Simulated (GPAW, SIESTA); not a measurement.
A SIESTA input for a self-consistent single point of RbPdF₃ (Pm-3m, 5 atoms in the cell) (DFT, LDA PW92, numerical atomic orbitals TZP, PseudoDojo LDA standard norm-conserving potentials (rewritten from UPF to PSML)):

```
# files in the folder: Rb.psml Pd.psml F.psml (PseudoDojo LDA standard)
SystemName  RbPdF3
SystemLabel RbPdF3

NumberOfAtoms                5
NumberOfSpecies              3
%block ChemicalSpeciesLabel
  1 37 Rb
  2 46 Pd
  3 9 F
%endblock ChemicalSpeciesLabel
LatticeConstant              1.0 Ang
%block LatticeVectors
     4.258766000    0.000000000    0.000000000
     0.000000000    4.258766000    0.000000000
     0.000000000    0.000000000    4.258766000
%endblock LatticeVectors
AtomicCoordinatesFormat      Ang
%block AtomicCoordinatesAndAtomicSpecies
     2.129383000    2.129383000    2.129383000  1
     0.000000000    0.000000000    0.000000000  2
     0.000000000    2.129383000    0.000000000  3
     2.129383000    0.000000000    0.000000000  3
     0.000000000    0.000000000    2.129383000  3
%endblock AtomicCoordinatesAndAtomicSpecies

XC.functional                LDA
XC.authors                   PW92
PAO.BasisSize                TZP
PAO.EnergyShift              0.005 Ry
MeshCutoff                   300 Ry
%block kgrid.MonkhorstPack
   10   0   0  0.0
    0  10   0  0.0
    0   0  10  0.0
%endblock kgrid.MonkhorstPack
OccupationFunction           FD
ElectronicTemperature        1160.45 K

MaxSCFIterations             150
SCF.Mixer.Method             Pulay
SCF.Mixer.Weight             0.1
SCF.Mixer.History            6
SCF.DM.Tolerance             1.0E-05
Diag.ParallelOverK           true
WriteForces                  true
```

Task: Translate this input to GPAW.

Result: This is the input that was run; spellings and numerical settings could be chosen otherwise.

```python
from ase import Atoms
from ase.units import GPa
from gpaw import GPAW

atoms = Atoms(['Rb', 'Pd', 'F', 'F', 'F'],
              cell=[[4.258766, 0.000000, 0.000000],
                    [0.000000, 4.258766, 0.000000],
                    [0.000000, 0.000000, 4.258766]],
              scaled_positions=[[0.500000, 0.500000, 0.500000],
                                [0.000000, 0.000000, 0.000000],
                                [0.000000, 0.500000, 0.000000],
                                [0.500000, 0.000000, 0.000000],
                                [0.000000, 0.000000, 0.500000]],
              pbc=True)

calc = GPAW(mode={'name': 'pw', 'ecut': 950},
            xc='LDA',
            kpts={'size': (10, 10, 10), 'gamma': True},
            occupations={'name': 'fermi-dirac', 'width': 0.1},
            nbands=-9,
            symmetry={'symmorphic': False, 'tolerance': 0.0005},
            maxiter=150)

atoms.calc = calc

energy = atoms.get_potential_energy()
print('Energy (eV):', round(energy, 6))
forces = atoms.get_forces()
print('Forces (eV/Ang):')
print(forces.round(5))
stress = atoms.get_stress()
print('Stress (GPa, Voigt):', (stress / GPa).round(4))
```

Basis settings and potentials, where a program has them, do not carry over. This input uses DFT LDA (Perdew-Wang 92), plane waves, GPAW PAW datasets LDA (gpaw-data 1.0.1). LDA parametrisations can differ slightly between programs.

The starting cell comes from a database of computed structures (which also holds hypothetical and non-ambient phases and stackings), without a prior relaxation at this level. For this run, on top of that: lattice scaled by 0.98.
